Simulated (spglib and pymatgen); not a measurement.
```cif
data_F2Tl2
_chemical_formula_sum 'Tl2 F2'
_space_group_name_H-M_alt 'P4/nmm :1'
_space_group_IT_number 129
_space_group_name_Hall 'P 4ab 2ab -1ab'
_cell_length_a 3.68893
_cell_length_b 3.68893
_cell_length_c 6.22358
_cell_angle_alpha 90.000
_cell_angle_beta 90.000
_cell_angle_gamma 90.000
loop_
_space_group_symop_operation_xyz
  'x, y, z'
  '-y+1/2, x+1/2, z'
  '-x, -y, z'
  'y+1/2, -x+1/2, z'
  'x+1/2, -y+1/2, -z'
  '-y, -x, -z'
  '-x+1/2, y+1/2, -z'
  'y, x, -z'
  '-x+1/2, -y+1/2, -z'
  'y, -x, -z'
  'x+1/2, y+1/2, -z'
  '-y, x, -z'
  '-x, y, z'
  'y+1/2, x+1/2, z'
  'x, -y, z'
  '-y+1/2, -x+1/2, z'
loop_
_atom_site_label
_atom_site_type_symbol
_atom_site_symmetry_multiplicity
_atom_site_Wyckoff_symbol
_atom_site_fract_x
_atom_site_fract_y
_atom_site_fract_z
_atom_site_occupancy
Tl1 Tl 2 c 0.50000 0.00000 0.25583 1
F1 F 2 c 0.00000 0.50000 0.13577 1
```

Problem. Treat the ions as point charges Tl +1, F -1: what are the Madelung potentials and the lattice sum per formula unit?

Solution. Ewald energy -8.37 eV per TlF (-808 kJ/mol). Potentials: Tl (2c) -9.18 V, F (2c) 7.57 V (zero of potential: the cell average). This is the point-charge term alone, without repulsion, polarisation or covalency.

Structure: Materials Project mp-557835, relaxed with DFT. (spglib and pymatgen; tolerance 0.01 Å.)
